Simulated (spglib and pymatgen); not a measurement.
Space group Fm-3m (No. 225); a = b = c = 6.1386 Å, α = β = γ = 90.00°

```
atom  site  symmetry       x       y       z
----  ----  --------  ------  ------  ------
Sn      4b      m-3m  0.5000  0.5000  0.5000
Sb      4a      m-3m  0.0000  0.0000  0.0000
```

In a 2×2×2 supercell of the conventional cell, repeated periodically, the Sb atom at (0.0000, 0.0000, 0.0000) of the first cell is replaced by Sc; no atom relaxes.

**Question.** Give the symmetry of the changed crystal and its independent sites.

**Answer.** Cubic, point group m-3m (order 48, from 48), Pearson symbol cP64. Sites in one of the equivalent settings:

Space group Pm-3m (No. 221); a = b = c = 12.2772 Å, α = β = γ = 90.00°

| atom | site | symmetry | x | y | z |
|---|---|---|---|---|---|
| Sn | 6e | 4m.m | 0.0000 | 0.0000 | 0.2500 |
| Sn | 12h | mm2.. | 0.0000 | 0.2500 | 0.5000 |
| Sn | 6f | 4m.m | 0.2500 | 0.5000 | 0.5000 |
| Sc | 1a | m-3m | 0.0000 | 0.0000 | 0.0000 |
| Sb | 3d | 4/mm.m | 0.0000 | 0.0000 | 0.5000 |
| Sb | 3c | 4/mm.m | 0.0000 | 0.5000 | 0.5000 |
| Sb | 1b | m-3m | 0.5000 | 0.5000 | 0.5000 |
| Sn | 8g | .3m | 0.2500 | 0.2500 | 0.2500 |
| Sb | 12i | m.m2 | 0.0000 | 0.2500 | 0.2500 |
| Sb | 12j | m.m2 | 0.2500 | 0.2500 | 0.5000 |

The structure is the DFT-relaxed one (GGA, GGA+U or r2SCAN) of Materials Project entry mp-10635. Analysis: spglib and pymatgen, 0.01 Å.
